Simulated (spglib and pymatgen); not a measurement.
TbMgAg in P-62m

Space group P-62m (No. 189); a = 7.692 Å, b = 7.692 Å, c = 4.114 Å, α = 90.00°, β = 90.00°, γ = 120.00°

| atom | site | symmetry | x | y | z |
|---|---|---|---|---|---|
| Tb | 3f | m2m | 0.0000 | 0.5857 | 0.0000 |
| Mg | 3g | m2m | 0.7565 | 0.7565 | 0.5000 |
| Ag | 2d | -6.. | 0.3333 | 0.6667 | 0.5000 |
| Ag | 1a | -62m | 0.0000 | 0.0000 | 0.0000 |

In the conventional cell, repeated periodically, the Ag atom at (0.3333, 0.6667, 0.5000) of the first cell is replaced by Sc; no atom relaxes.

### Question
Give the symmetry of the changed crystal and its independent sites.

### Answer
Hexagonal, point group -6 (order 6, from 12), Pearson symbol hP9. Sites in one of the equivalent settings:

Space group P-6 (No. 174); a = b = 7.6920 Å, c = 4.1141 Å, α = β = 90.00°, γ = 120.00°

```tsv
atom	site	symmetry	x	y	z
Tb	3j	m..	0.0000	0.5857	0.0000
Mg	3k	m..	0.0000	0.2435	0.5000
Sc	1d	-6..	0.3333	0.6667	0.5000
Ag	1f	-6..	0.6667	0.3333	0.5000
Ag	1a	-6..	0.0000	0.0000	0.0000
```

Structure: Materials Project mp-1205829, relaxed with DFT. (spglib and pymatgen; tolerance 0.01 Å.)
